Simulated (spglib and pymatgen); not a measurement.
## PrNiGe₃ in Cmmm

```cif
data_Ge12Ni4Pr4
_chemical_formula_sum 'Pr4 Ni4 Ge12'
_space_group_name_H-M_alt 'Cmmm'
_space_group_IT_number 65
_space_group_name_Hall '-C 2 2'
_cell_length_a 4.14413
_cell_length_b 21.78831
_cell_length_c 4.19134
_cell_angle_alpha 90.000
_cell_angle_beta 90.000
_cell_angle_gamma 90.000
loop_
_atom_site_label
_atom_site_type_symbol
_atom_site_symmetry_multiplicity
_atom_site_Wyckoff_symbol
_atom_site_fract_x
_atom_site_fract_y
_atom_site_fract_z
_atom_site_occupancy
Pr1 Pr 4 j 0.50000 0.16826 0.50000 1
Ni1 Ni 4 i 0.00000 0.10789 0.00000 1
Ge1 Ge 4 i 0.00000 0.44350 0.00000 1
Ge2 Ge 4 j 0.50000 0.44348 0.50000 1
Ge3 Ge 4 i 0.00000 0.21566 0.00000 1
```

Question: Do the factor-group analysis of the Γ-point phonons.

Answer: Point group mmm, 10 atoms in the primitive cell, 30 modes. Γ = 5Ag + 5B1g + 5B3g + 5B1u + 5B2u + 5B3u. Acoustic: B1u + B2u + B3u. IR active: 4B1u + 4B2u + 4B3u. Raman active: 5Ag + 5B1g + 5B3g. Silent: none. (Labels as in phonopy's character tables, standard setting.)

Question: Can this crystal be polar, piezoelectric or chiral, and how many independent tensor components has it?

Answer: 
- Point group: mmm
- Centre of inversion: yes
- Chiral (Sohncke) group: no
- Spontaneous polarisation: forbidden
- Dielectric tensor: 3 independent; non-zero ε11, ε22, ε33
- Piezoelectric tensor: all zero
- Elastic tensor: 9 independent; non-zero C11, C12, C13, C22, C23, C33, C44, C55, C66

(Cartesian frame: a along x, b in the xy plane; Voigt indices.)

Coordinates from mp-13073 of the Materials Project (computed, not measured). By spglib and pymatgen, symprec 0.01 Å.
